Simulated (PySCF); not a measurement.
Gas-phase reaction: 3 CHCl2 + CH3 → C2Cl4 + 2 CH3Cl

Method: PySCF energies (xtb for GFN2) plus ideal-gas RRHO corrections (1 bar). † marks an energy on the PBE0/def2-TZVP geometry and frequencies; other levels use their own. CCSD(T) freezes the core. Open shells (unrestricted): CHCl2 (multiplicity 2), CH3 (multiplicity 2); the rest are closed-shell singlets. GFN2 has no spin-polarisation term. CHCl2: computed as isolated molecules; such fragments, hydroxides, amides, oligomers or adducts are transient or little studied in the gas. CCSD(T) isn't extrapolated to the basis-set limit; its ΔH°(298 K) is -585.3 kJ in def2-SVP and -587.2 kJ in def2-TZVPP. The harmonic model lacks anharmonicity and excited electronic states, which grow with temperature; levels with a mode under 35 cm⁻¹ are left out. Soft modes under 120 cm⁻¹ make the harmonic entropy rough for C2Cl4.

```json
[
 {"level": "CCSD(T)/def2-SVP†", "ΔE electronic, kJ": "-617", "ΔH°(298 K), kJ": "-585", "ΔS°(298 K), J/K": "-231", "ΔG°(1000 K), kJ": "-348"},
 {"level": "CCSD(T)/def2-TZVPP†", "ΔE electronic, kJ": "-618", "ΔH°(298 K), kJ": "-587", "ΔS°(298 K), J/K": "-231", "ΔG°(1000 K), kJ": "-349"},
 {"level": "GFN2-xTB", "ΔE electronic, kJ": "-779", "ΔH°(298 K), kJ": "-750", "ΔS°(298 K), J/K": "-221", "ΔG°(1000 K), kJ": "-524"},
 {"level": "PBE/def2-SVP", "ΔE electronic, kJ": "-602", "ΔH°(298 K), kJ": "-573", "ΔS°(298 K), J/K": "-229", "ΔG°(1000 K), kJ": "-338"},
 {"level": "PBE0/def2-SVP†", "ΔE electronic, kJ": "-592", "ΔH°(298 K), kJ": "-561", "ΔS°(298 K), J/K": "-231", "ΔG°(1000 K), kJ": "-323"},
 {"level": "LDA/def2-TZVP†", "ΔE electronic, kJ": "-686", "ΔH°(298 K), kJ": "-654", "ΔS°(298 K), J/K": "-231", "ΔG°(1000 K), kJ": "-417"},
 {"level": "ωB97M-V/def2-TZVP†", "ΔE electronic, kJ": "-623", "ΔH°(298 K), kJ": "-592", "ΔS°(298 K), J/K": "-231", "ΔG°(1000 K), kJ": "-354"},
 {"level": "ωB97X-V/def2-TZVP†", "ΔE electronic, kJ": "-609", "ΔH°(298 K), kJ": "-578", "ΔS°(298 K), J/K": "-231", "ΔG°(1000 K), kJ": "-340"}
]
```
ΔH° is lowest at GFN2-xTB and highest at PBE0/def2-SVP†. No reference value is set beside these.
